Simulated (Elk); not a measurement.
Parameter sweep on GaBi (Fm-3m, 2 atoms in the cell)

```
CELL_PARAMETERS angstrom
      0.00000     2.87992     2.87992
      2.87992     0.00000     2.87992
      2.87992     2.87992     0.00000
ATOMIC_POSITIONS crystal
  Bi 0.00000 0.00000 0.00000
  Ga 0.50000 0.50000 0.50000
```

Base run A: PBE, all-electron FP-LAPW, Elk's shipped species files, APW+lo basis with extra local orbitals run with Elk, self-consistent single point.

Its settings: xctype = 20; rgkmax = 7.5; stype = 3; swidth = 0.00367493 Ha; ngridk = 9 9 9; gmaxvr = 16 1/bohr; nxlo = 2; lorbcnd = true; rmtscf = 0.98; lmaxi = 3.

The starting cell was generated: these elements placed on a structure prototype, without a prior relaxation; it need not be a known phase or ordering of this composition. Values depend on the basis (sphere radii, cutoffs, local orbitals), which need not be converged.

ΔF is the free energy per atom less that of run A. 

Run A gave: TS (meV/atom) 14.2; k-points 35; basis size 309.

Runs:
- B: swidth, ngridk = 0.00110248 Ha, 7 7 7
- C: swidth, ngridk = 0.00367493 Ha, 7 7 7
- D: swidth, ngridk = 0.0110248 Ha, 7 7 7
- E: swidth, ngridk = 0.00110248 Ha, 8 8 8
- F: swidth, ngridk = 0.00367493 Ha, 8 8 8
- G: swidth, ngridk = 0.0110248 Ha, 8 8 8
- H: swidth, ngridk = 0.00110248 Ha, 9 9 9
- I: swidth, ngridk = 0.0110248 Ha, 9 9 9
- J: swidth, ngridk = 0.00110248 Ha, 11 11 11
- K: swidth, ngridk = 0.00367493 Ha, 11 11 11
- L: swidth, ngridk = 0.0110248 Ha, 11 11 11

### Question
What does run F change against A?

### Answer
The free energy drops by 6.1 meV/atom.

### Question
What does run B change against A?

### Answer
The free energy drops by 3.9 meV/atom.

### Question
What does run J change against A?

### Answer
The free energy rises by 18.3 meV/atom.

| run | ΔF (meV/atom) | TS (meV/atom) | k-points | basis size |
|---|---|---|---|---|
| A | 0.00 | 14.2 | 35 | 309 |
| B | -3.9 | 1.5 | 20 | 306 |
| C | -9.3 | 11.7 | 20 | 306 |
| D | -65.0 | 135.0 | 20 | 306 |
| E | -2.4 | 0.8 | 29 | 309 |
| F | -6.1 | 10.1 | 29 | 309 |
| G | -62.7 | 137.9 | 29 | 309 |
| H | 5.7 | 0.8 | 35 | 309 |
| I | -61.8 | 141.9 | 35 | 309 |
| J | 18.3 | 1.8 | 56 | 304 |
| K | 9.7 | 18.5 | 56 | 304 |
| L | -58.7 | 147.4 | 56 | 304 |
